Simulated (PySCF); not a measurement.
Gas-phase reaction: 2 SiF(OH)3 + SiH2F ⇌ 3 SiO2 + 3 HF + 5 H

Method: PySCF energies (xtb for GFN2) plus ideal-gas RRHO corrections (1 bar). † marks an energy on the PBE0/def2-TZVP geometry and frequencies; other levels use their own. MP2 freezes the core. 6-31G* has spherical d functions here. Open shells (unrestricted): SiH2F (multiplicity 2), H (multiplicity 2); the rest are closed-shell singlets. GFN2 has no spin-polarisation term. B3LYP is the form with VWN-RPA correlation. No R ln 2 is added for the mirror-image form of SiF(OH)3. SiF(OH)3, SiH2F: computed as isolated molecules; such fragments, hydroxides, amides, oligomers or adducts are transient or little studied in the gas. MP2 isn't extrapolated to the basis-set limit; its ΔH°(298 K) is 2266.6 kJ in def2-SVP and 2319.5 kJ in def2-TZVPP. The harmonic model lacks anharmonicity and excited electronic states, which grow with temperature; levels with a mode under 35 cm⁻¹ are left out. Internal rotation in SiF(OH)3 is treated as a harmonic vibration of one conformer, which makes the entropy rough.

```csv
level,"ΔE electronic, kJ","ΔH°(298 K), kJ","ΔS°(298 K), J/K","ΔG°(1000 K), kJ"
B3LYP/def2-TZVP†,2518,2398,884,1495
GFN2-xTB,1938,1829,878,938
HF/6-31G*,2575,2447,870,1557
HF/def2-TZVP†,2559,2439,884,1537
MP2/def2-TZVPP†,2440,2319,884,1417
PBE0/def2-QZVP†,2566,2445,884,1543
LDA/def2-TZVP†,2698,2578,884,1675
```
ΔH° is lowest at GFN2-xTB and highest at LDA/def2-TZVP†. No reference value is set beside these.
